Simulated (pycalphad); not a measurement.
Effect of Al content in Zr-Al

Source of the numbers: pycalphad with the COST 507 light-alloy database (1999); pressure 1 atm. The data set is of 1999 and partly superseded. Phase fractions are per mole of atoms. Diffusion is slow at the low end, where real alloys seldom reach equilibrium.

```
alloy             liquidus (K)  first solid  solidus (K)         phases at 1020 K
----------------  ------------  -----------  -----------  -----------------------
Zr-0.73Al (at.%)          2119       BCC_A2         2096              HCP_A3 1.00
Zr-2.18Al (at.%)           [?]       BCC_A2          [?]              HCP_A3 1.00
Zr-2.9Al (at.%)           2092       BCC_A2         2011              HCP_A3 1.00
Zr-4.35Al (at.%)          2073       BCC_A2         1965              HCP_A3 1.00
Zr-11.6Al (at.%)          1973       BCC_A2         1816  HCP_A3 0.78, ALZR3 0.22
```

**Question.** What belongs in the gaps?

**Answer.** 
- Zr-2.18Al (at.%), liquidus (K): 2101
- Zr-2.18Al (at.%), solidus (K): 2037

Database names, with the compositions (at.%) that they take in these runs: ALZR3: Zr 75 Al 25. BCC_A2 is bcc; HCP_A3 is hcp.
